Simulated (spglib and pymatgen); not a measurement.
CsVI3 in P6₃/mmc

Space group P6₃/mmc (No. 194); a = b = 8.2311 Å, c = 6.9511 Å, α = β = 90.00°, γ = 120.00°

| atom | site | symmetry | x | y | z |
|---|---|---|---|---|---|
| Cs | 2c | -6m2 | 0.3333 | 0.6667 | 0.2500 |
| V | 2a | -3m. | 0.0000 | 0.0000 | 0.0000 |
| I | 6h | mm2 | 0.3201 | 0.1601 | 0.2500 |

All I atoms are moved by 0.15 Å along [100], the rest is kept.

Task: What space group results, and how do the sites split?

Result: Orthorhombic, point group mm2 (order 4, from 24), Pearson symbol oS20. Sites in one of the equivalent settings:

Space group Ama2 (No. 40); a = 6.9511 Å, b = 14.2567 Å, c = 8.2311 Å, α = β = γ = 90.00°

```
atom  site  symmetry       x       y       z
----  ----  --------  ------  ------  ------
Cs      4b       m..  0.2500  0.1667  0.5000
V       4a       ..2  0.0000  0.0000  0.0000
I       4b       m..  0.2500  0.4200  0.2781
I       4b       m..  0.7500  0.0800  0.2583
I       4b       m..  0.2500  0.1601  0.0182
```

Structure: Materials Project mp-22991, relaxed with DFT. By spglib and pymatgen, symprec 0.01 Å.
